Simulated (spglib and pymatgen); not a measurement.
PPbS$_{3}$ structure problem

Space group P2₁/c (No. 14); a = 6.720 Å, b = 7.542 Å, c = 11.402 Å, α = γ = 90.00°, β = 124.42°

```json
[
 {"atom": "P", "site": "4e", "symmetry": "1", "x": "0.3721", "y": "0.1085", "z": "0.4345"},
 {"atom": "Pb", "site": "4e", "symmetry": "1", "x": "0.7165", "y": "0.1208", "z": "0.2511"},
 {"atom": "S", "site": "4e", "symmetry": "1", "x": "0.2232", "y": "0.3098", "z": "0.0376"},
 {"atom": "S", "site": "4e", "symmetry": "1", "x": "0.4105", "y": "0.7999", "z": "0.0593"},
 {"atom": "S", "site": "4e", "symmetry": "1", "x": "0.1348", "y": "0.0041", "z": "0.2407"}
]
```

### Question
Which lines does a powder of this crystal give with Cu Kα1 radiation (λ = 1.54056 Å)?

### Answer
Simulated powder pattern, Cu Kα1, λ = 1.54056 Å (kinematic, ideal powder, no thermal factors, no anomalous dispersion; the 30 strongest lines at most, above 1 %, up to 2θ = 90°):

```tsv
2θ (°)	I/Imax (%)	hkl
15.97	16	(100)
17.67	58	(-1 1 1)
18.85	59	(002)
19.86	48	(110)
20.23	68	(-1 1 2)
25.43	100	(021)
25.66	33	(111)
26.24	36	(-1 1 3)
26.52	35	(-2 0 2)
30.38	14	(-2 1 1)
30.87	21	(-2 1 3)
32.27	29	(200)
33.20	25	(-2 0 4)
33.34	44	(112)
34.02	31	(-1 1 4)
35.33	12	(-2 1 4)
36.86	45	(-2 2 1)
37.27	39	(023)
37.28	29	(-2 2 3)
38.19	24	(-1 3 1)
38.24	27	(004)
39.32	14	(130)
39.52	19	(-1 3 2)
42.04	12	(113)
43.11	13	(-1 3 3)
45.79	12	(221)
46.99	13	(-3 1 5)
48.05	11	(132)
54.46	12	(025)
62.29	12	(-2 2 7)+(051)
```

Coordinates from mp-20199 of the Materials Project (computed, not measured). Worked out with spglib and pymatgen to 0.01 Å.
